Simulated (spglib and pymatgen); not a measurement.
**Cs2HgPdCl6: one structure**

Space group I4/mmm (No. 139); a = b = 7.629 Å, c = 11.121 Å, α = β = γ = 90.00°

| atom | site | symmetry | x | y | z |
|---|---|---|---|---|---|
| Cs | 4d | -4m2 | 0.0000 | 0.5000 | 0.2500 |
| Hg | 2b | 4/mmm | 0.0000 | 0.0000 | 0.5000 |
| Pd | 2a | 4/mmm | 0.0000 | 0.0000 | 0.0000 |
| Cl | 4e | 4mm | 0.0000 | 0.0000 | 0.2874 |
| Cl | 8h | m.2m | 0.2172 | 0.2172 | 0.0000 |

Q: List the spots of the zero-order Laue zone for the beam along [1 -1 0].

A: one of each Friedel pair, out to 0.58 1/Å (kinematic intensities, thin crystal, no double diffraction; above 0.5 % of the strongest):

```json
[
 {"hkl": "002", "g (1/Å)": "0.180", "d (Å)": "5.560", "I (%)": "0.8"},
 {"hkl": "110", "g (1/Å)": "0.185", "d (Å)": "5.395", "I (%)": "0.8"},
 {"hkl": "112", "g (1/Å)": "0.258", "d (Å)": "3.872", "I (%)": "37"},
 {"hkl": "1 1 -2", "g (1/Å)": "0.258", "d (Å)": "3.872", "I (%)": "37"},
 {"hkl": "004", "g (1/Å)": "0.360", "d (Å)": "2.780", "I (%)": "100"},
 {"hkl": "220", "g (1/Å)": "0.371", "d (Å)": "2.697", "I (%)": "99"},
 {"hkl": "222", "g (1/Å)": "0.412", "d (Å)": "2.427", "I (%)": "0.7"},
 {"hkl": "2 2 -2", "g (1/Å)": "0.412", "d (Å)": "2.427", "I (%)": "0.7"},
 {"hkl": "224", "g (1/Å)": "0.517", "d (Å)": "1.936", "I (%)": "51"},
 {"hkl": "2 2 -4", "g (1/Å)": "0.517", "d (Å)": "1.936", "I (%)": "51"},
 {"hkl": "006", "g (1/Å)": "0.540", "d (Å)": "1.853", "I (%)": "3.4"},
 {"hkl": "330", "g (1/Å)": "0.556", "d (Å)": "1.798", "I (%)": "2.6"},
 {"hkl": "116", "g (1/Å)": "0.570", "d (Å)": "1.753", "I (%)": "18"},
 {"hkl": "1 1 -6", "g (1/Å)": "0.570", "d (Å)": "1.753", "I (%)": "18"},
 {"hkl": "332", "g (1/Å)": "0.584", "d (Å)": "1.711", "I (%)": "16"},
 {"hkl": "3 3 -2", "g (1/Å)": "0.584", "d (Å)": "1.711", "I (%)": "16"}
]
```

Structure: Materials Project mp-1079232, relaxed with DFT. Analysis: spglib and pymatgen, 0.01 Å.
